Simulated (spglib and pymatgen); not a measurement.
Simulated powder pattern, Cu Kα, λ = 1.54184 Å (kinematic, ideal powder, no thermal factors, no anomalous dispersion; the 14 strongest lines at most, above 1 %, up to 2θ = 90°):

```json
[
 {"2θ (°)": "26.94", "I/Imax (%)": "20"},
 {"2θ (°)": "27.98", "I/Imax (%)": "37"},
 {"2θ (°)": "39.23", "I/Imax (%)": "100"},
 {"2θ (°)": "39.99", "I/Imax (%)": "47"},
 {"2θ (°)": "48.88", "I/Imax (%)": "17"},
 {"2θ (°)": "55.53", "I/Imax (%)": "9.0"},
 {"2θ (°)": "57.83", "I/Imax (%)": "16"},
 {"2θ (°)": "63.31", "I/Imax (%)": "8.4"},
 {"2θ (°)": "64.92", "I/Imax (%)": "7.9"},
 {"2θ (°)": "65.45", "I/Imax (%)": "7.7"},
 {"2θ (°)": "70.60", "I/Imax (%)": "18"},
 {"2θ (°)": "72.12", "I/Imax (%)": "33"},
 {"2θ (°)": "84.35", "I/Imax (%)": "11"},
 {"2θ (°)": "86.28", "I/Imax (%)": "5.3"}
]
```

Problem. To which candidate does the pattern belong?
A) MnAu, P4/mmm (No. 123), a = b = 3.1887 Å, c = 3.3099 Å, α = β = γ = 90.00°
B) AlAu4, P2₁3 (No. 198), a = b = c = 6.9783 Å, α = β = γ = 90.00°
C) Mn3Ge, Pm-3m (No. 221), a = b = c = 3.6515 Å, α = β = γ = 90.00°
D) MnO2, P4₂/m (No. 84), a = b = 9.3267 Å, c = 2.8558 Å, α = β = γ = 90.00°

Solution. A, MnAu, P4/mmm (No. 123), a = b = 3.1887 Å, c = 3.3099 Å, α = β = γ = 90.00°

Other candidates: MnO2, DFT-relaxed, Materials Project mp-796340; Mn3Ge, DFT-relaxed, Materials Project mp-20139; AlAu4, DFT-relaxed, Materials Project mp-1490.

Structure: Materials Project mp-12675, relaxed with DFT. By spglib and pymatgen, symprec 0.01 Å.
